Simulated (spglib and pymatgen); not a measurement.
Simulated powder pattern, Cu Kα, λ = 1.54184 Å (kinematic, ideal powder, no thermal factors, no anomalous dispersion; the 14 strongest lines at most, above 1 %, up to 2θ = 90°):

```json
[
 {"2θ (°)": "6.99", "I/Imax (%)": "100"},
 {"2θ (°)": "14.01", "I/Imax (%)": "13"},
 {"2θ (°)": "20.94", "I/Imax (%)": "80"},
 {"2θ (°)": "24.27", "I/Imax (%)": "18"},
 {"2θ (°)": "24.39", "I/Imax (%)": "19"},
 {"2θ (°)": "25.40", "I/Imax (%)": "64"},
 {"2θ (°)": "28.13", "I/Imax (%)": "37"},
 {"2θ (°)": "29.02", "I/Imax (%)": "16"},
 {"2θ (°)": "29.89", "I/Imax (%)": "31"},
 {"2θ (°)": "31.56", "I/Imax (%)": "27"},
 {"2θ (°)": "33.15", "I/Imax (%)": "26"},
 {"2θ (°)": "45.68", "I/Imax (%)": "13"},
 {"2θ (°)": "47.65", "I/Imax (%)": "12"},
 {"2θ (°)": "52.11", "I/Imax (%)": "15"}
]
```

### Question
To which candidate does the pattern belong?
A) La3SbI3, I4₁32 (No. 214), a = b = c = 12.9500 Å, α = β = γ = 90.00°
B) Sb(S8I)3, R3m, hexagonal axes (No. 160), a = b = 25.2833 Å, c = 4.6016 Å, α = β = 90.00°, γ = 120.00°
C) Ca3SbI3, I4₁32 (No. 214), a = b = c = 12.8097 Å, α = β = γ = 90.00°
D) Zr5Sb3S, P6₃/mcm (No. 193), a = b = 8.4561 Å, c = 6.1007 Å, α = β = 90.00°, γ = 120.00°

### Answer
B, Sb(S8I)3, R3m, hexagonal axes (No. 160), a = b = 25.2833 Å, c = 4.6016 Å, α = β = 90.00°, γ = 120.00°

Other candidates: Ca3SbI3, DFT-relaxed, Materials Project mp-1214080; Zr5Sb3S, DFT-relaxed, Materials Project mp-1189323; La3SbI3, DFT-relaxed, Materials Project mp-29998.

Structure: Materials Project mp-540656, relaxed with DFT. Analysis: spglib and pymatgen, 0.01 Å.
